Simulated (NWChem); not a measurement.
CC#[N]->[Au][OH] (C$_{2}$H$_{4}$AuNO), optimised at PBE-D3(BJ)/def2-SVP with NWChem:

```
Property                     Result
---------------------------  ------
highest occupied level (eV)   -4.77
orbital gap (eV)               3.17
dipole (D)                     7.77
```

All stand in one matching conformer (torsions within 35°), which need not be the lowest. One or both are not confirmed as a minimum by frequencies. def2 effective core potentials on Ag, Au; no spin-orbit coupling.

**Question.** One Au atom is replaced by Ag, giving CC#[N]->[Ag][OH] (C₂H₄AgNO), optimised at the same level. How do these values move?

**Answer.** 
```json
[
 {"quantity": "highest occupied level (eV)", "new value": "-4.31", "change": "+0.46"},
 {"quantity": "orbital gap (eV)", "new value": "2.64", "change": "-0.53"},
 {"quantity": "dipole (D)", "new value": "8.81", "change": "+1.04"}
]
```
